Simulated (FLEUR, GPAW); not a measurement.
A FLEUR input for a self-consistent single point of BaCuTeF (P1, 8 atoms in the cell) (DFT, PBEsol, all-electron FLAPW (FLEUR), scalar-relativistic valence):

Input of the input generator:

```
scf BaCuTeF
&input film=f /
8.4070324805 0.0000000000 0.0000000000
0.0000000000 8.4070324805 0.0000000000
0.0000000000 0.0000000000 18.0027593852
1.0
1.0 1.0 1.0

8
56 -0.0015120000 0.4904630000 0.6570990000
56 0.4973770000 -0.0009520000 0.3505940000
29 -0.0076440000 0.0002200000 -0.0018550000
29 0.4889280000 0.5045800000 -0.0005670000
52 0.5004670000 0.0087980000 0.8338560000
52 0.0238000000 0.5141180000 0.1587770000
9 0.4909350000 0.4922090000 0.5006220000
9 0.0076490000 -0.0094350000 0.5014740000

&comp jspins=1 /
&exco xctyp='PBEs' /
&kpt div1=3 div2=3 div3=2 gamma=t /
&end /
```

```xml
<?xml version="1.0" encoding="UTF-8" standalone="no"?>
<fleurInput fleurInputVersion="0.39">
   <comment>
      scf BaCuTeF                                                                                         
   </comment>
   <calculationSetup>
      <cutoffs Kmax="3.8" Gmax="15.2" GmaxXC="15.2" numbands="0"/>
      <scfLoop itmax="60" minDistance="0.00001" maxIterBroyd="99" imix="Anderson" alpha="0.05" precondParam="0.0" spinf="2.0"/>
      <coreElectrons ctail="T" frcor="F" kcrel="0" coretail_lmax="0"/>
      <xcFunctional name="PBEs" relativisticCorrections="F"/>
      <magnetism jspins="1"/>
      <soc l_soc="F" theta="0.0" phi="0.0" spav="F"/>
      <expertModes spex="0" secvar="F"/>
      <geometryOptimization l_f="T" forcealpha="1.0" forcemix="BFGS" epsdisp="0.00001" epsforce="0.00001"/>
      <ldaU l_linMix="F" mixParam="0.05" spinf="1.0"/>
   </calculationSetup>
   <cell>
      <bzIntegration valenceElectrons="88.0" mode="hist" fermiSmearingEnergy="0.0001">
         <kPointListSelection listName="default-1"/>
         <!-- k-points included here -->
         <xi:include xmlns:xi="http://www.w3.org/2001/XInclude" href="kpts.xml"> </xi:include>
      </bzIntegration>
      <!-- symmetry operations included here -->
      <xi:include xmlns:xi="http://www.w3.org/2001/XInclude" href="sym.xml"> </xi:include>
      <bulkLattice scale="1.0">
         <bravaisMatrix>
            <row-1>    8.4070324804999998     0.0000000000000000     0.0000000000000000</row-1>
            <row-2>    0.0000000000000000     8.4070324804999998     0.0000000000000000</row-2>
            <row-3>    0.0000000000000000     0.0000000000000000    18.0027593852000010</row-3>
         </bravaisMatrix>
      </bulkLattice>
   </cell>
   <atomSpecies>
      <species name="Barium (Ba)" element="Ba" atomicNumber="56">
         <mtSphere radius="2.68" gridPoints="925" logIncrement="0.014"/>
         <atomicCutoffs lmax="10" lnonsphr="8"/>
         <electronConfig flipSpins="F">
            <coreConfig>(1s1/2) (2s1/2) (2p1/2) (2p3/2) (3s1/2) (3p1/2) (3p3/2) (4s1/2) (3d3/2) (3d5/2) (4p1/2) (4p3/2) (4d3/2) (4d5/2)</coreConfig>
            <valenceConfig>(5s1/2) (5p1/2) (5p3/2) (6s1/2)</valenceConfig>
         </electronConfig>
         <energyParameters s="6" p="6" d="5" f="4"/>
         <lo type="SCLO" l="0" n="5" eDeriv="0"/>
         <lo type="SCLO" l="1" n="5" eDeriv="0"/>
      </species>
      <species name="Copper (Cu)" element="Cu" atomicNumber="29">
         <mtSphere radius="2.26" gridPoints="781" logIncrement="0.016"/>
         <atomicCutoffs lmax="8" lnonsphr="6"/>
         <electronConfig flipSpins="F">
            <coreConfig>(1s1/2) (2s1/2) (2p1/2) (2p3/2) (3s1/2) (3p1/2) (3p3/2)</coreConfig>
            <valenceConfig>(4s1/2) (3d3/2) (3d5/2)</valenceConfig>
            <stateOccupation state="(4s1/2)" spinUp="0.5" spinDown="0.5"/>
         </electronConfig>
         <energyParameters s="4" p="4" d="3" f="4"/>
      </species>
      <species name="Tellurium (Te)" element="Te" atomicNumber="52">
         <mtSphere radius="2.26" gridPoints="781" logIncrement="0.017"/>
         <atomicCutoffs lmax="8" lnonsphr="6"/>
         <electronConfig flipSpins="F">
            <coreConfig>(1s1/2) (2s1/2) (2p1/2) (2p3/2) (3s1/2) (3p1/2) (3p3/2) (4s1/2) (3d3/2) (3d5/2) (4p1/2) (4p3/2)</coreConfig>
            <valenceConfig>(5s1/2) (4d3/2) (4d5/2) (5p1/2) (5p3/2)</valenceConfig>
            <stateOccupation state="(5p1/2)" spinUp="0.6666666666667" spinDown="0.6666666666667"/>
            <stateOccupation state="(5p3/2)" spinUp="1.3333333333333" spinDown="1.3333333333333"/>
         </electronConfig>
         <energyParameters s="5" p="5" d="5" f="4"/>
         <lo type="SCLO" l="2" n="4" eDeriv="0"/>
      </species>
      <species name="Fluorine (F)" element="F" atomicNumber="9">
         <mtSphere radius="1.67" gridPoints="575" logIncrement="0.019"/>
         <atomicCutoffs lmax="6" lnonsphr="4"/>
         <electronConfig flipSpins="F">
            <coreConfig>(1s1/2)</coreConfig>
            <valenceConfig>(2s1/2) (2p1/2) (2p3/2)</valenceConfig>
            <stateOccupation state="(2p1/2)" spinUp="0.8333333333333" spinDown="0.8333333333333"/>
            <stateOccupation state="(2p3/2)" spinUp="1.6666666666667" spinDown="1.6666666666667"/>
         </electronConfig>
         <energyParameters s="2" p="2" d="3" f="4"/>
      </species>
   </atomSpecies>
   <atomGroups>
      <atomGroup species="Barium (Ba)">
         <relPos label="                   1">-.0015120000 .4904630000 -.3429010000</relPos>
         <force calculate="T" relaxXYZ="TTT"/>
      </atomGroup>
      <atomGroup species="Barium (Ba)">
         <relPos label="                   2">.4973770000 -.0009520000 .3505940000</relPos>
         <force calculate="T" relaxXYZ="TTT"/>
      </atomGroup>
      <atomGroup species="Copper (Cu)">
         <relPos label="                   3">-.0076440000 .0002200000 -.0018550000</relPos>
         <force calculate="T" relaxXYZ="TTT"/>
      </atomGroup>
      <atomGroup species="Copper (Cu)">
         <relPos label="                   4">.4889280000 -.4954200000 -.0005670000</relPos>
         <force calculate="T" relaxXYZ="TTT"/>
      </atomGroup>
      <atomGroup species="Tellurium (Te)">
         <relPos label="                   5">-.4995330000 .0087980000 -.1661440000</relPos>
         <force calculate="T" relaxXYZ="TTT"/>
      </atomGroup>
      <atomGroup species="Tellurium (Te)">
         <relPos label="                   6">.0238000000 -.4858820000 .1587770000</relPos>
         <force calculate="T" relaxXYZ="TTT"/>
      </atomGroup>
      <atomGroup species="Fluorine (F)">
         <relPos label="                   7">.4909350000 .4922090000 -.4993780000</relPos>
         <force calculate="T" relaxXYZ="TTT"/>
      </atomGroup>
      <atomGroup species="Fluorine (F)">
         <relPos label="                   8">.0076490000 -.0094350000 -.4985260000</relPos>
         <force calculate="T" relaxXYZ="TTT"/>
      </atomGroup>
   </atomGroups>
   <output dos="F" band="F" slice="F">
      <checks vchk="F" cdinf="F"/>
      <bandDOS minEnergy="-.5*Htr" maxEnergy="0.5*Htr" sigma="0.015" storeEVData="T"/>
      <vacuumDOS vacdos="F" integ="F" star="F" nstars="0" locx1="0.0" locy1="0.0" locx2="0.0" locy2="0.0" nstm="0" tworkf="0.0"/>
      <unfoldingBand unfoldBand="F" supercellX="1" supercellY="1" supercellZ="1"/>
      <plotting iplot="0" polar="F">
         <plot TwoD="T" vec1="  1.0  0.0  0.0" vec2="  0.0  1.0  0.0" vec3="  0.0  0.0  1.0" zero="  0.0  0.0  0.0" file="plot"/>
      </plotting>
      <chargeDensitySlicing numkpt="0" minEigenval="0.0" maxEigenval="0.0" nnne="0" pallst="F"/>
      <specialOutput eonly="F"/>
      <magneticCircularDichroism mcd="F" energyLo="-10.0" energyUp="0.0"/>
   </output>
  <!-- We include the file relax.xml here to enable relaxations (see documentation) -->
  <xi:include xmlns:xi="http://www.w3.org/2001/XInclude" href="relax.xml"> <xi:fallback/> </xi:include>
</fleurInput>
```

Q: Give the GPAW input for the same structure, mesh, smearing and functional.

A: One input that does it (others would too):

```python
from ase import Atoms
from ase.units import GPa
from gpaw import GPAW, PW, FermiDirac

atoms = Atoms(['Ba', 'Ba', 'Cu', 'Cu', 'Te', 'Te', 'F', 'F'],
              cell=[[4.448810, 0.000000, 0.000000],
                    [0.000000, 4.448810, 0.000000],
                    [0.000000, 0.000000, 9.526650]],
              scaled_positions=[[-0.001512, 0.490463, 0.657099],
                                [0.497377, -0.000952, 0.350594],
                                [-0.007644, 0.000220, -0.001855],
                                [0.488928, 0.504580, -0.000567],
                                [0.500467, 0.008798, 0.833856],
                                [0.023800, 0.514118, 0.158777],
                                [0.490935, 0.492209, 0.500622],
                                [0.007649, -0.009435, 0.501474]],
              pbc=True)

calc = GPAW(mode=PW(900),
            xc='PBEsol',
            kpts={'size': (3, 3, 2), 'gamma': True},
            occupations=FermiDirac(0.0),
            nbands=-6,
            convergence={'density': 1e-05, 'bands': -4},
            symmetry={'symmorphic': False, 'tolerance': 0.0005},
            maxiter=100)

atoms.calc = calc

energy = atoms.get_potential_energy()
print('Energy (eV):', round(energy, 6))
forces = atoms.get_forces()
print('Forces (eV/Ang):')
print(forces.round(5))
stress = atoms.get_stress()
print('Stress (GPa, Voigt):', (stress / GPa).round(4))
```

Basis settings and potentials, where a program has them, do not carry over. This input uses DFT PBEsol, plane waves, GPAW PAW datasets PBEsol (made by gpaw-setup).

The starting cell comes from a database of computed structures (which also holds hypothetical and non-ambient phases and stackings), without a prior relaxation at this level. Its atoms were displaced at random from the sites of space group no. 129.
